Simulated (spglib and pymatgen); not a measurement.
GeRh: orthorhombic, a = 5.6727 Å, b = 3.2939 Å, c = 6.4575 Å, α = 90.00°, β = 90.00°, γ = 90.00°.

Question: Compute d for (131) and (-2 1 3) and their interplanar angle.

Answer: d(131) = 1.063 Å, d(-2 1 3) = 1.521 Å, angle between normals 62.4°; both lie in the zone [8 -5 7].

Question: Give the spacings of the planes (1 3 -1) and (123) and the angle between them.

Answer: d(1 3 -1) = 1.063 Å, d(123) = 1.275 Å, angle between normals 46.0°; both lie in the zone [11 -4 -1].

Question: Give the spacings of the planes (-1 3 3) and (322) and the angle between them.

Answer: d(-1 3 3) = 0.964 Å, d(322) = 1.159 Å, angle between normals 47.6°; both lie in the zone [0 1 -1].

Structure: Materials Project mp-22239, relaxed with DFT. Analysis: spglib and pymatgen, 0.01 Å.
